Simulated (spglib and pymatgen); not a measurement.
```
CELL_PARAMETERS angstrom
      3.17495     0.00000     0.00000
      0.00000     3.17495     0.00000
      0.00000     0.00000     3.17495
ATOMIC_POSITIONS crystal
  Ta 0.00000 0.00000 0.00000
  Tc 0.50000 0.50000 0.50000
```

Task: Compute the reciprocal basis b1, b2, b3 (a_i·b_j = 2π δ_ij).

Result: rows in 1/Å:
```
1.9790  0.0000  0.0000
0.0000  1.9790  0.0000
0.0000  0.0000  1.9790
```

Zone volume 7.750 Å⁻³.

Task: Reduce the Γ-centred 10×10×10 Monkhorst–Pack mesh by symmetry and time reversal: how many points are left?

Result: 56 of 1000.

Coordinates from mp-11572 of the Materials Project (computed, not measured). Analysis: spglib and pymatgen, 0.01 Å.
